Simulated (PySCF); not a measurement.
Gas-phase reaction: 2 H3SiOH + HCHO (formaldehyde) + 2 CH3SiH = 3 H3SiOCH3 + Si

Computed with PySCF (xtb for GFN2) and rigid-rotor harmonic-oscillator thermochemistry at 1 bar. † marks an energy on the PBE0/def2-TZVP geometry and frequencies; other levels use their own. 6-31G* has spherical d functions here. Open shells (unrestricted): Si (multiplicity 3); the rest are closed-shell singlets. GFN2 has no spin-polarisation term. Spin-orbit splitting is ignored; it lowers the true energy and changes the entropy of Si. H3SiOH, CH3SiH: computed as isolated molecules; such fragments, hydroxides, amides, oligomers or adducts are transient or little studied in the gas.

PBE0/def2-QZVP† gives ΔH°(298 K) = -48 kJ.

**Question.** What do r2SCAN/def2-TZVP†, GFN2-xTB, HF/6-31G* give?

**Answer.** r2SCAN/def2-TZVP†: -68 kJ; GFN2-xTB: -198 kJ; HF/6-31G*: -166 kJ. For scale, ΔH°(298 K) is -48 kJ at this level, -31 kJ at ωB97M-V/def2-TZVP†, and runs from -198 to -6 kJ over the 20 levels computed.
